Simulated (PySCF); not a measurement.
Isomers of C3H4O. Isolated molecules, 0 K electronic values unless said otherwise. One relaxed conformer stands for each flexible species; it need not be the lowest. Strings in code marks are SMILES.

Method: B3LYP-D3(BJ)/def2-TZVP // M06-2X/def2-TZVP in PySCF. B3LYP has the VWN-RPA correlation part, as in Gaussian. Excitations are Tamm–Dancoff values on a coarser integration grid. The basis has no diffuse functions, so Rydberg states are missing or too high.

| species | T1 excitation (TDA) (eV) | S1 oscillator strength |
|---|---|---|
| `C#CCO` | 5.42 | 0.001 |
| `OC=C=C` | 4.06 | 0.000 |
| `C=CC=O` (C–C–C–O torsion 180°) | ___ | 0.000 |
| `OC1=CC1` (H–O–C–C torsion 180°) | ___ | 0.000 |

Question: Fill in the missing entries.

Answer: 
- `C=CC=O` (C–C–C–O torsion 180°), T1 excitation (TDA) (eV): 3.15
- `OC1=CC1` (H–O–C–C torsion 180°), T1 excitation (TDA) (eV): 4.57
